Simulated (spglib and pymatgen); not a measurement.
**Tb$_{2}$Si$_{3}$Pd in P6₃/mmc**

Space group P6₃/mmc (No. 194); a = b = 8.230 Å, c = 7.930 Å, α = β = 90.00°, γ = 120.00°

```
atom  site  symmetry       x       y       z
----  ----  --------  ------  ------  ------
Tb      6h       mm2  0.5117  0.0234  0.2500
Tb      2b      -6m2  0.0000  0.0000  0.2500
Si     12k       .m.  0.1654  0.3309  0.0026
Pd      4f       3m.  0.3333  0.6667  0.0434
```

Q: Decompose the zone-centre vibrations into irreducible representations and say which are IR or Raman active.

A: Point group 6/mmm, 24 atoms in the primitive cell, 72 modes. Γ = 4A1g + 2A2g + 5B1g + B2g + 5E1g + 7E2g + A1u + 5A2u + 2B1u + 4B2u + 7E1u + 5E2u. Acoustic: A2u + E1u. IR active: 4A2u + 6E1u. Raman active: 4A1g + 5E1g + 7E2g. Silent: 2A2g + 5B1g + B2g + A1u + 2B1u + 4B2u + 5E2u. (Labels as in phonopy's character tables, standard setting.)

The structure is the DFT-relaxed one (GGA, GGA+U or r2SCAN) of Materials Project entry mp-1208531. By spglib and pymatgen, symprec 0.01 Å.
